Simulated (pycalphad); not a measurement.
**Effect of Ta content in Ti-Ta**

CALPHAD calculation (pycalphad, COST 507 light-alloy database (1999)), 1 atm. The data set is of 1999 and partly superseded. Amounts are mole fractions of atoms.

### Question
One of these alloys has its liquidus at 2179 K, its solidus at 2095 K, and holds bcc 1.00 at 1210 K. Which?
A. Ti-27.4Ta (at.%)
B. Ti-13.7Ta (at.%)
C. Ti-6.85Ta (at.%)
D. Ti-20.55Ta (at.%)

### Answer
D, Ti-20.55Ta (at.%). The others: Ti-6.85Ta (at.%), liquidus 2026, solidus 1995; Ti-13.7Ta (at.%), liquidus 2104, solidus 2046; Ti-27.4Ta (at.%), liquidus 2255, solidus 2145
